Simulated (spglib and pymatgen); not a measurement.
Total pair distribution g(r) of the ideal crystal, all pairs weighted alike, broadened by a Gaussian of σ = 0.08 Å:

(r (Å), g(r)): (1.9, 0.00); (2.0, 0.15); (2.1, 1.77); (2.2, 4.28); (2.3, 2.18); (2.4, 0.24); (2.5, 0.08); (2.6, 0.72); (2.7, 1.44); (2.8, 0.61); (2.9, 0.17); (3.0, 1.57); (3.1, 4.65); (3.2, 2.96); (3.3, 0.41); (3.4, 0.01); (3.5, 0.00); (3.6, 0.00); (3.7, 0.00); (3.8, 0.00); (3.9, 0.01); (4.0, 0.27); (4.1, 1.09); (4.2, 1.01); (4.3, 1.51); (4.4, 3.70); (4.5, 2.18); (4.6, 0.58); (4.7, 0.48); (4.8, 0.48); (4.9, 1.46); (5.0, 1.34); (5.1, 0.27); (5.2, 0.08); (5.3, 0.72); (5.4, 1.76); (5.5, 1.11); (5.6, 0.75); (5.7, 0.77); (5.8, 1.21); (5.9, 0.86); (6.0, 0.16)

Problem. Pick the candidate that matches the pair distribution.
A. GdSi2Rh3, P6/mmm (No. 191), a = b = 5.5130 Å, c = 3.6489 Å, α = β = 90.00°, γ = 120.00°
B. GdIn5Rh, P4/mmm (No. 123), a = b = 4.6459 Å, c = 7.4723 Å, α = β = γ = 90.00°
C. GdB2Rh3, P6/mmm (No. 191), a = b = 5.3985 Å, c = 3.1411 Å, α = β = 90.00°, γ = 120.00°
D. GdBRh3, Pm-3m (No. 221), a = b = c = 4.1965 Å, α = β = γ = 90.00°

Solution. C, GdB2Rh3, P6/mmm (No. 191), a = b = 5.3985 Å, c = 3.1411 Å, α = β = 90.00°, γ = 120.00°

Other candidates: GdIn5Rh, DFT-relaxed, Materials Project mp-1206181; GdBRh3, DFT-relaxed, Materials Project mp-19840; GdSi2Rh3, DFT-relaxed, Materials Project mp-622508.

The structure is the DFT-relaxed one (GGA, GGA+U or r2SCAN) of Materials Project entry mp-22117. Analysis: spglib and pymatgen, 0.01 Å.
